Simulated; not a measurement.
# A single-molecule junction: cyclohexane-1,4-diyl with acetylide ends, between Au (111) faces with adatoms

Wanted: the relaxed junction, T(E), conductance and thermopower.

Program: an electronic-structure code. Level of theory: DFT PBE, plane waves, PAW; relaxation of a junction, electrodes held but for their tips, in the first sound run; inputs show where later runs differ. Results are calculated unless marked as measured.

### 1. The structure

The cell holds 67 atoms: 47 Au, 10 C and 10 H. Its edges and angles: a = 8.825 Å, b = 8.825 Å, c = 26.205 Å, α = 90.0°, β = 90.0°, γ = 60.0°. Electrodes: Au (111) 3x3 face with an adatom; the apex atoms were set 12.130 Å apart; the free molecule is C#CC1CCC(C#C)CC1. Regions: lower lead, 28 atoms (28 Au); bridge, 20 atoms (10 C and 10 H); upper lead, 19 atoms (19 Au). The structure is stacked along c, and the current runs across the ab planes.

### 2. Relaxation of the scattering region

The bridge and the electrodes' tips relax, while 45 atoms stay at the lead's spacing, so that the ends still repeat as a lead.

The input, input.yaml:

```yaml
crystal:
  lattice:
    - [8.8246926292, 0.0, 0.0]
    - [4.4123463146, 7.6424079975, 0.0]
    - [0.0, 0.0, 26.2047052048]
  atoms:
    - { symbol: Au, position: [0.833333333, 0.833333333, 0.0] }
    - { symbol: Au, position: [0.833333333, 0.166666667, 0.0] }
    - { symbol: Au, position: [0.833333333, 0.5, 0.0] }
    - { symbol: Au, position: [0.166666667, 0.833333333, 0.0] }
    - { symbol: Au, position: [0.166666667, 0.166666667, 0.0] }
    - { symbol: Au, position: [0.166666667, 0.5, 0.0] }
    - { symbol: Au, position: [0.5, 0.833333333, 0.0] }
    - { symbol: Au, position: [0.5, 0.166666667, 0.0] }
    - { symbol: Au, position: [0.5, 0.5, 0.0] }
    - { symbol: Au, position: [0.944444444, 0.944444444, 0.091654422] }
    - { symbol: Au, position: [0.944444444, 0.277777778, 0.091654422] }
    - { symbol: Au, position: [0.944444444, 0.611111111, 0.091654422] }
    - { symbol: Au, position: [0.277777778, 0.944444444, 0.091654422] }
    - { symbol: Au, position: [0.277777778, 0.277777778, 0.091654422] }
    - { symbol: Au, position: [0.277777778, 0.611111111, 0.091654422] }
    - { symbol: Au, position: [0.611111111, 0.944444444, 0.091654422] }
    - { symbol: Au, position: [0.611111111, 0.277777778, 0.091654422] }
    - { symbol: Au, position: [0.611111111, 0.611111111, 0.091654422] }
    - { symbol: Au, position: [0.055555556, 0.055555556, 0.183308845] }
    - { symbol: Au, position: [0.055555556, 0.388888889, 0.183308845] }
    - { symbol: Au, position: [0.055555556, 0.722222222, 0.183308845] }
    - { symbol: Au, position: [0.388888889, 0.055555556, 0.183308845] }
    - { symbol: Au, position: [0.388888889, 0.388888889, 0.183308845] }
    - { symbol: Au, position: [0.388888889, 0.722222222, 0.183308845] }
    - { symbol: Au, position: [0.722222222, 0.055555556, 0.183308845] }
    - { symbol: Au, position: [0.722222222, 0.388888889, 0.183308845] }
    - { symbol: Au, position: [0.722222222, 0.722222222, 0.183308845] }
    - { symbol: Au, position: [0.5, 0.5, 0.268547458] }
    - { symbol: C, position: [0.484273128, 0.531453752, 0.346076603] }
    - { symbol: C, position: [0.475012489, 0.549974958, 0.391586846] }
    - { symbol: C, position: [0.463360884, 0.57327813, 0.447479827] }
    - { symbol: C, position: [0.360598117, 0.492590925, 0.470929232] }
    - { symbol: C, position: [0.353189246, 0.507408606, 0.529070775] }
    - { symbol: C, position: [0.536639201, 0.426721388, 0.552520195] }
    - { symbol: C, position: [0.639401885, 0.507408684, 0.529070788] }
    - { symbol: C, position: [0.646810847, 0.49259082, 0.470929248] }
    - { symbol: C, position: [0.524987601, 0.450024586, 0.608413176] }
    - { symbol: C, position: [0.515727015, 0.468545778, 0.653923413] }
    - { symbol: H, position: [0.392912811, 0.71417439, 0.455725782] }
    - { symbol: H, position: [0.420750447, 0.354105991, 0.460140291] }
    - { symbol: H, position: [0.226897543, 0.557413456, 0.455676735] }
    - { symbol: H, position: [0.284311184, 0.442586074, 0.544323256] }
    - { symbol: H, position: [0.274856606, 0.645893546, 0.539859719] }
    - { symbol: H, position: [0.607087355, 0.285825132, 0.544274245] }
    - { symbol: H, position: [0.57924941, 0.645893656, 0.539859696] }
    - { symbol: H, position: [0.773102435, 0.442586299, 0.544323299] }
    - { symbol: H, position: [0.725143363, 0.354105831, 0.460140336] }
    - { symbol: H, position: [0.715689042, 0.5574132, 0.455676747] }
    - { symbol: Au, position: [0.5, 0.5, 0.731452542] }
    - { symbol: Au, position: [0.277777778, 0.277777778, 0.816691155] }
    - { symbol: Au, position: [0.277777778, 0.611111111, 0.816691155] }
    - { symbol: Au, position: [0.277777778, 0.944444444, 0.816691155] }
    - { symbol: Au, position: [0.611111111, 0.277777778, 0.816691155] }
    - { symbol: Au, position: [0.611111111, 0.611111111, 0.816691155] }
    - { symbol: Au, position: [0.611111111, 0.944444444, 0.816691155] }
    - { symbol: Au, position: [0.944444444, 0.277777778, 0.816691155] }
    - { symbol: Au, position: [0.944444444, 0.611111111, 0.816691155] }
    - { symbol: Au, position: [0.944444444, 0.944444444, 0.816691155] }
    - { symbol: Au, position: [0.388888889, 0.388888889, 0.908345578] }
    - { symbol: Au, position: [0.388888889, 0.722222222, 0.908345578] }
    - { symbol: Au, position: [0.388888889, 0.055555556, 0.908345578] }
    - { symbol: Au, position: [0.722222222, 0.388888889, 0.908345578] }
    - { symbol: Au, position: [0.722222222, 0.722222222, 0.908345578] }
    - { symbol: Au, position: [0.722222222, 0.055555556, 0.908345578] }
    - { symbol: Au, position: [0.055555556, 0.388888889, 0.908345578] }
    - { symbol: Au, position: [0.055555556, 0.722222222, 0.908345578] }
    - { symbol: Au, position: [0.055555556, 0.055555556, 0.908345578] }
kpoints:
  mp_grid: { grid: [2, 2, 1] }
scf:
  occupations: { method: fermi_dirac, width: 0.1 }
hamiltonian:
  xc: pbe
relax:
  constraints:
    - { sites: [0, 1, 2, 3, 4, 5, 6, 7, 8, 9, 10, 11, 12, 13, 14, 15, 16, 17, 18, 19, 20, 21, 22, 23, 24, 25, 26, 49, 50, 51, 52, 53, 54, 55, 56, 57, 58, 59, 60, 61, 62, 63, 64, 65, 66] }
  f_tol: 0.05
  max_steps: 35
```

Command:

```sh
dft run input.yaml --threads 4 --pin off --max-ram 16384MiB --backend cpu --events-out ev --progress --plain --runs-dir out
```

Numbers of over 12 decimals in the logs are rounded to 6 here.

Output:

```text
Warning: the atoms were moved onto the symmetric positions of the space group found under crystal.symmetry.tolerance 1.0e-5 (fractional; no operation is sought that the atoms, as they stand in a round, miss by more than twice it, and no atom is moved by as much as it), and the run uses the moved positions. Before a round's move an operation carried an atom to 4.65e-6 Å from where it should land, the largest such dist [...]
Engine: dft, x86_64-unknown-linux-gnu
Pseudopotentials: kind: paw
Pseudopotential: Au, paw, valence charge 19, recommended cutoff 420 eV (normal), Au.paw
Pseudopotential: C, paw, valence charge 4, recommended cutoff 420 eV (normal), C.paw
Pseudopotential: H, paw, valence charge 1, recommended cutoff 420 eV (normal), H.paw
Functional definition: PBE
  parameter kappa = 0.804
  parameter beta = 0.066725
  exchange = pbe_x(kappa = kappa, mu = beta*pi^2/3)
  correlation = pbe_c(beta = beta)
Crystal: 67 atoms, lattice volume = 1767.295 Å³
Basis set: ecut = 420 eV, 34569 PW (Γ), exchange–correlation on 120×120×360 points (8 copies of the dense FFT grid, shifted against one another)
Bands: 566, of which v1, the nominal top of the filled ones, is band 472 counted from 1 (471 counted from 0)
Symmetry: 4 space group operations
Space group: C2/m (ITA 12), of the structure as read, at distance tolerance 1.2e-4 Å
k-points: 3 of 4
Non-local potential: Au, projectors of the file, l = 0: 3, l = 1: 2, l = 2: 2, l = 3: 1
Non-local potential: C, projectors of the file, l = 0: 2, l = 1: 2, l = 2: 1
Non-local potential: H, projectors of the file, l = 0: 2, l = 1: 1
PAW form: soft (Blöchl's): semilocal exchange-correlation on the pseudo side does not see the compensation charge
PAW one-centre angular grid: Au, 590 points (default); XC on 64 Gauss nodes
PAW one-centre angular grid: C, 110 points (default); XC on 64 Gauss nodes
PAW one-centre angular grid: H, 110 points (default); XC on 64 Gauss nodes
Initial density: superposition of atomic densities (neutral atoms: chi_scale 0, normalization atom), corrected by the library's trained network
Initial wavefunctions: pseudopotential atomic-orbital guess
Functional: x = pbe(κ = 0.804, μ = 0.219515), c = pbe(β = 0.066725)
SCF iter   1: F=—  HF=-620675.615364 eV  |F-HF|=—  |Δ(HF+E_count)|=         —  Δρ=5.04e-3  dr2=6.97e0  ethr=1.77e-3  ⟨swp⟩=6.0  Hψ=6400  notcnv=0  defer=60
preconditioner: auto → LDOS  [metal: Δε(μ)=0.006 eV  Ē_g=8.865 eV  σ=0.100 eV  W_gap=0.02  n_scr=434 (ndim 8)  ℏωp=21.0 eV  f_vac=0.414  D(μ)=35.09/eV (n_scr^D=212)  β→1.0]
SCF iter   2: F=—  HF=-620675.103772 eV  |F-HF|=—  |Δ(HF+E_count)|=   5.12e-1  Δρ=4.61e-3  dr2=1.40e0  ethr=7.40e-4  ⟨swp⟩=2.0  Hψ=2347  notcnv=0  defer=204
SCF iter   3: F=—  HF=-620674.965887 eV  |F-HF|=—  |Δ(HF+E_count)|=   1.38e-1  Δρ=1.65e-3  dr2=4.98e-1  ethr=1.49e-4  ⟨swp⟩=2.0  Hψ=2781  notcnv=0  defer=193
SCF iter   4: F=—  HF=-620674.925220 eV  |F-HF|=—  |Δ(HF+E_count)|=   4.07e-2  Δρ=5.80e-4  dr2=5.20e-2  ethr=5.28e-5  ⟨swp⟩=2.0  Hψ=2341  notcnv=0  defer=193
SCF iter   5: F=—  HF=-620674.924130 eV  |F-HF|=—  |Δ(HF+E_count)|=   1.09e-3  Δρ=2.78e-4  dr2=8.20e-3  ethr=5.52e-6  ⟨swp⟩=1.3  Hψ=2233  notcnv=0  defer=194
SCF iter   6: F=—  HF=-620674.923304 eV  |F-HF|=—  |Δ(HF+E_count)|=   8.27e-4  Δρ=1.36e-4  dr2=8.08e-4  ethr=8.69e-7  ⟨swp⟩=2.0  Hψ=2345  notcnv=0  defer=194
SCF iter   7: F=—  HF=-620674.923150 eV  |F-HF|=—  |Δ(HF+E_count)|=   1.53e-4  Δρ=3.39e-5  dr2=1.59e-4  ethr=8.57e-8  ⟨swp⟩=2.3  Hψ=2339  notcnv=0  defer=194
SCF iter   8: F=-620674.923126 eV  HF=-620674.923137 eV  |F-HF|=1.17e-5  |Δ(HF+E_count)|=   1.28e-5  Δρ=1.50e-5  dr2=1.32e-5  ethr=6.63e-9  ⟨swp⟩=2.0  Hψ=5426  notcnv=0
SCF 1 converged in 8 iterations: F = -620674.923126 eV  dr2 = 1.32e-5
  greatest PAW one-centre occupation: 1.000 electrons in one spin orbital (limit 2), on the Au atom at site 50 (counted from 0), in its partial waves of l = 0
relax step   1: F+E_penalty+E_count = -620674.92312556 eV  Δ(F+E_penalty+E_count) = +0.000e0 eV  max|allowed force component| = 3.984e0 eV/Å  Δτ_max = 0.0000 Å  (8 SCF iters, dr2 threshold 6.25e-5 eV, accepted)
Initial density: handed on by an earlier stage of this run
Initial wavefunctions: those handed on with the density
iter 1 solved again at ethr=1.26e-4 eV; its pass at ethr=3.10e-3 eV (dr2=1.19e0 eV) is discarded
SCF iter   1: F=—  HF=-620675.302246 eV  |F-HF|=—  |Δ(HF+E_count)|=         —  Δρ=6.37e-3  dr2=1.12e0  ethr=1.26e-4  ⟨swp⟩=1.3  Hψ=5251  notcnv=0  defer=192
preconditioner: auto → LDOS  [metal: Δε(μ)=0.154 eV  Ē_g=9.075 eV  σ=0.100 eV  W_gap=0.35  n_scr=434 (ndim 8)  ℏωp=21.0 eV  f_vac=0.414  D(μ)=31.72/eV (n_scr^D=188)  β→1.0]
SCF iter   2: F=—  HF=-620675.172775 eV  |F-HF|=—  |Δ(HF+E_count)|=   1.29e-1  Δρ=2.04e-3  dr2=1.28e-1  ethr=1.19e-4  ⟨swp⟩=3.0  Hψ=2358  notcnv=0  defer=192
SCF iter   3: F=—  HF=-620675.164031 eV  |F-HF|=—  |Δ(HF+E_count)|=   8.74e-3  Δρ=1.22e-3  dr2=3.65e-2  ethr=1.36e-5  ⟨swp⟩=3.0  Hψ=3345  notcnv=0  defer=191
SCF iter   4: F=—  HF=-620675.155944 eV  |F-HF|=—  |Δ(HF+E_count)|=   8.09e-3  Δρ=3.33e-4  dr2=3.57e-3  ethr=3.88e-6  ⟨swp⟩=3.0  Hψ=2643  notcnv=0  defer=191
SCF iter   5: F=—  HF=-620675.155246 eV  |F-HF|=—  |Δ(HF+E_count)|=   6.99e-4  Δρ=8.41e-5  dr2=3.61e-4  ethr=3.79e-7  ⟨swp⟩=2.0  Hψ=2369  notcnv=0  defer=191
SCF iter   6: F=-620675.155179 eV  HF=-620675.155200 eV  |F-HF|=2.06e-5  |Δ(HF+E_count)|=   4.59e-5  Δρ=1.81e-5  dr2=2.31e-5  ethr=1.06e-8  ⟨swp⟩=3.0  Hψ=5420  notcnv=0
SCF 2 converged in 6 iterations: F = -620675.155179 eV  dr2 = 2.31e-5
  greatest PAW one-centre occupation: 1.000 electrons in one spin orbital (limit 2), on the Au atom at site 53 (counted from 0), in its partial waves of l = 0
relax step   2: F+E_penalty+E_count = -620675.15517931 eV  Δ(F+E_penalty+E_count) = -2.321e-1 eV  max|allowed force component| = 5.959e-1 eV/Å  Δτ_max = 0.0774 Å  (6 SCF iters, dr2 threshold 1.00e-4 eV, accepted)
SCF iter   1: F=—  HF=-620675.193325 eV  |F-HF|=—  |Δ(HF+E_count)|=         —  Δρ=2.85e-3  dr2=9.36e-2  ethr=5.25e-4  ⟨swp⟩=3.3  Hψ=3338  notcnv=0  defer=141
preconditioner: auto → LDOS  [metal: Δε(μ)=0.161 eV  Ē_g=9.059 eV  σ=0.100 eV  W_gap=0.37  n_scr=434 (ndim 8)  ℏωp=21.0 eV  f_vac=0.414  D(μ)=31.31/eV (n_scr^D=176)  β→1.0]
SCF iter   2: F=—  HF=-620675.179091 eV  |F-HF|=—  |Δ(HF+E_count)|=   1.42e-2  Δρ=9.64e-4  dr2=2.02e-2  ethr=9.93e-6  ⟨swp⟩=3.0  Hψ=3515  notcnv=0  defer=157
SCF iter   3: F=—  HF=-620675.174241 eV  |F-HF|=—  |Δ(HF+E_count)|=   4.85e-3  Δρ=2.89e-4  dr2=1.96e-3  ethr=2.14e-6  ⟨swp⟩=3.0  Hψ=3180  notcnv=0  defer=157
[...]
E_aug_tail   = 0.052123  (compensation charges beyond the density's cutoff)
  E_ewald      = 420321.347191
  E_smearing   = -1.003313  (= −TS)
  E_closure    = -0.000000  (closes the sum)
  Σ components = -620675.179678   (vs F -620675.179678, Δ=0.00e0)
--- Forces (eV/Å), atoms counted from 1 ---
  atom   1  Au     0.00000000     0.00326302    -0.00522765
  atom   2  Au     0.00183472    -0.00376758     0.00109034
  atom   3  Au    -0.00041264     0.00000000     0.00000000
  atom   4  Au    -0.00183472     0.00376758    -0.00109034
  atom   5  Au     0.00000000    -0.00326302     0.00522765
  atom   6  Au     0.00041264     0.00000000     0.00000000
  atom   7  Au     0.00183472     0.00376758    -0.00109034
  atom   8  Au    -0.00183472    -0.00376758     0.00109034
  atom   9  Au     0.00000000     0.00000000     0.00000000
  atom  10  Au    -0.00958811    -0.00460142    -0.22528920
  atom  11  Au    -0.04057183     0.02557989    -0.18548459
  atom  12  Au     0.00000000     0.00792824    -0.22950474
  atom  13  Au     0.00000000    -0.05047337    -0.18070804
  atom  14  Au     0.04057183     0.02557989    -0.18548459
  atom  15  Au     0.00059397    -0.00095003    -0.31225423
  atom  16  Au     0.00958811    -0.00460142    -0.22528920
  atom  17  Au     0.00000000     0.00065216    -0.31640416
  atom  18  Au    -0.00059397    -0.00095003    -0.31225423
  atom  19  Au     0.00259733    -0.00046407     0.08044841
  atom  20  Au     0.00000000    -0.00070623     0.07802934
  atom  21  Au    -0.08762241     0.05050676     0.12354483
  atom  22  Au    -0.00259733    -0.00046407     0.08044841
  atom  23  Au    -0.10598798    -0.07660066     0.25856978
  atom  24  Au     0.00000000     0.15424465     0.23126111
  atom  25  Au     0.00000000    -0.09206469     0.13207894
  atom  26  Au     0.10598798    -0.07660066     0.25856978
  atom  27  Au     0.08762241     0.05050676     0.12354483
  atom  28  Au     0.00000000     0.00489207     0.02087432
  atom  29  C      0.00000000     0.00018605    -0.00584244
  atom  30  C      0.00000000    -0.02194792    -0.01968383
  atom  31  C      0.00000000     0.02083941     0.03271466
  atom  32  C      0.01427611     0.00046892     0.00227840
  atom  33  C      0.01427611    -0.00046892    -0.00227840
  atom  34  C      0.00000000    -0.02083941    -0.03271466
  atom  35  C     -0.01427611    -0.00046892    -0.00227840
  atom  36  C     -0.01427611     0.00046892     0.00227840
  atom  37  C      0.00000000     0.02194792     0.01968383
  atom  38  C      0.00000000    -0.00018605     0.00584244
  atom  39  H      0.00000000    -0.01004915    -0.00620331
  atom  40  H     -0.00412031     0.00757777     0.00202226
[...]
atom  56  Au     0.08762241    -0.05050676    -0.12354483
  atom  57  Au     0.00000000     0.00070623    -0.07802934
  atom  58  Au    -0.00259733     0.00046407    -0.08044841
  atom  59  Au     0.00059397     0.00095003     0.31225423
  atom  60  Au     0.00000000    -0.00065216     0.31640416
  atom  61  Au    -0.00958811     0.00460142     0.22528920
  atom  62  Au    -0.00059397     0.00095003     0.31225423
  atom  63  Au    -0.04057183    -0.02557989     0.18548459
  atom  64  Au     0.00000000     0.05047337     0.18070804
  atom  65  Au     0.00000000    -0.00792824     0.22950474
  atom  66  Au     0.04057183    -0.02557989     0.18548459
  atom  67  Au     0.00958811     0.00460142     0.22528920
  max |Σ_I F_I| component: 4.16e-17 eV/Å
--- Relaxed structure (5 steps of the walk, 5 accepted, 0 SCFs on fresh bases) ---
  F+E_penalty+E_count = -620675.17967848 eV   max|allowed force component| = 3.271e-2 eV/Å
  atoms:
    - { symbol: Au, position: [0.833333, 0.833333, 2.806627251191965e-17] }
    - { symbol: Au, position: [0.833333, 0.166667, 2.806627251191965e-17] }
    - { symbol: Au, position: [0.833333, 0.5, 2.806627251191965e-17] }
    - { symbol: Au, position: [0.166667, 0.833333, 2.806627251191965e-17] }
    - { symbol: Au, position: [0.1666666665, 0.166667, 2.806627251191965e-17] }
    - { symbol: Au, position: [0.166667, 0.5, 2.806627251191965e-17] }
    - { symbol: Au, position: [0.500000, 0.833333, 2.806627251191965e-17] }
    - { symbol: Au, position: [0.5, 0.166667, 2.806627251191965e-17] }
    - { symbol: Au, position: [0.5, 0.5, 2.806627251191965e-17] }
    - { symbol: Au, position: [0.9444444445, 0.944444, 0.091654] }
    - { symbol: Au, position: [0.944444, 0.277778, 0.091654] }
    - { symbol: Au, position: [0.9444444445, 0.611111111, 0.091654] }
    - { symbol: Au, position: [0.277778, 0.944444, 0.091654] }
    - { symbol: Au, position: [0.277777778, 0.277778, 0.091654] }
    - { symbol: Au, position: [0.277778, 0.611111111, 0.091654] }
    - { symbol: Au, position: [0.611111, 0.944444, 0.091654] }
    - { symbol: Au, position: [0.611111111, 0.277778, 0.091654] }
    - { symbol: Au, position: [0.611111, 0.611111111, 0.091654] }
    - { symbol: Au, position: [0.055556, 0.055556, 0.183309] }
    - { symbol: Au, position: [0.055556, 0.388888889, 0.183309] }
    - { symbol: Au, position: [0.055556, 0.722222, 0.183309] }
    - { symbol: Au, position: [0.388889, 0.055556, 0.183309] }
    - { symbol: Au, position: [0.388889, 0.388888889, 0.183309] }
    - { symbol: Au, position: [0.388889, 0.722222, 0.183309] }
    - { symbol: Au, position: [0.722222, 0.055556, 0.183309] }
    - { symbol: Au, position: [0.722222, 0.388888889, 0.183309] }
    - { symbol: Au, position: [0.722222, 0.722222, 0.183309] }
    - { symbol: Au, position: [0.499778, 0.500443, 0.268296] }
    - { symbol: C, position: [0.491209, 0.517582, 0.343020] }
    - { symbol: C, position: [0.482380, 0.535240, 0.389790] }
    - { symbol: C, position: [0.470172, 0.559656, 0.445148] }
    - { symbol: C, position: [0.364753, 0.483834, 0.471100] }
    - { symbol: C, position: [0.348587, 0.516166, 0.528900] }
    - { symbol: C, position: [0.529828, 0.440344, 0.554852] }
    - { symbol: C, position: [0.635247, 0.516166, 0.528900] }
    - { symbol: C, position: [0.651413, 0.483834, 0.471100] }
    - { symbol: C, position: [0.517620, 0.464760, 0.610210] }
    - { symbol: C, position: [0.508791, 0.482418, 0.656980] }
    - { symbol: H, position: [0.398736, 0.702528, 0.452255] }
    - { symbol: H, position: [0.430742, 0.342302, 0.463205] }
    - { symbol: H, position: [0.234035, 0.541809, 0.453807] }
    - { symbol: H, position: [0.275844, 0.458191, 0.546193] }
    - { symbol: H, position: [0.273044, 0.657698, 0.536795] }
    - { symbol: H, position: [0.601264, 0.297472, 0.547745] }
    - { symbol: H, position: [0.569258, 0.657698, 0.536795] }
    - { symbol: H, position: [0.765965, 0.458191, 0.546193] }
    - { symbol: H, position: [0.726956, 0.342302, 0.463205] }
    - { symbol: H, position: [0.724156, 0.541809, 0.453807] }
    - { symbol: Au, position: [0.500222, 0.499557, 0.731704] }
    - { symbol: Au, position: [0.277777778, 0.277778, 0.816691] }
    - { symbol: Au, position: [0.277778, 0.611111111, 0.816691] }
    - { symbol: Au, position: [0.277778, 0.944444, 0.816691] }
    - { symbol: Au, position: [0.611111111, 0.277778, 0.816691] }
    - { symbol: Au, position: [0.611111, 0.611111111, 0.816691] }
    - { symbol: Au, position: [0.611111, 0.944444, 0.816691] }
    - { symbol: Au, position: [0.944444, 0.277778, 0.816691] }
    - { symbol: Au, position: [0.9444444445, 0.611111111, 0.816691] }
    - { symbol: Au, position: [0.9444444445, 0.944444, 0.816691] }
    - { symbol: Au, position: [0.388889, 0.388888889, 0.908345578] }
    - { symbol: Au, position: [0.388889, 0.722222, 0.908345578] }
    - { symbol: Au, position: [0.388889, 0.055556, 0.908345578] }
    - { symbol: Au, position: [0.722222, 0.388888889, 0.908345578] }
    - { symbol: Au, position: [0.722222, 0.722222, 0.908345578] }
    - { symbol: Au, position: [0.722222, 0.055556, 0.908345578] }
    - { symbol: Au, position: [0.055556, 0.388888889, 0.908345578] }
    - { symbol: Au, position: [0.055556, 0.722222, 0.908345578] }
    - { symbol: Au, position: [0.055556, 0.055556, 0.908345578] }
[key lines of the parts left out:]
SCF converged after 7 iterations
Free energy (F): -620675.179678 eV
Fermi energy:    6.969716 eV
```

The job ended after 3.8 min (4 threads of Intel Xeon Platinum 8375C at 2.90GHz (Ice Lake), shared host; peak memory 10 GiB).

Relaxation path:

| step | energy less that of the first step (eV) | largest force component (eV/Å) |
| --- | --- | --- |
| 1 | 0.0000 | 3.9839 |
| 2 | -0.2321 | 0.5959 |
| 3 | -0.2505 | 0.1643 |
| 4 | -0.2543 | 0.1185 |
| 5 | -0.2566 | 0.0327 |

The run keeps the 4 symmetry operations that it works with, so distortions that break them were not tested.

The atoms that moved most (Å):

| atom | dx | dy | dz | length |
| --- | --- | --- | --- | --- |
| C38 | 0.000 | 0.106 | 0.080 | 0.133 |
| C29 | 0.000 | -0.106 | -0.080 | 0.133 |
| H42 | -0.006 | 0.119 | 0.049 | 0.129 |
| H46 | 0.006 | 0.119 | 0.049 | 0.129 |
| H41 | -0.006 | -0.119 | -0.049 | 0.129 |
| H48 | 0.006 | -0.119 | -0.049 | 0.129 |
| H44 | 0.000 | 0.089 | 0.091 | 0.127 |
| H39 | 0.000 | -0.089 | -0.091 | 0.127 |

This step gave:

```yaml
energy_at_zero_smearing: -620674.6780 eV
```

The largest force component on a free atom ends at 0.033 eV/Å, under the limit of 0.05. The apex atoms end 12.14 Å apart, and their nearest bridge atoms lie at 1.96 Å (Au–C) and 1.96 Å (Au–C).

[end of part 1 of 3]

[Logs are printed without paths, hosts, clocks, repeated set-up lines and the standing remarks that a program may print on its own settings, such as how far it seeks lower states.]

[Hosts, paths, dates, database ids (printed as entryN), source tags and the programs' standing remarks are cut or masked in the printed files.]
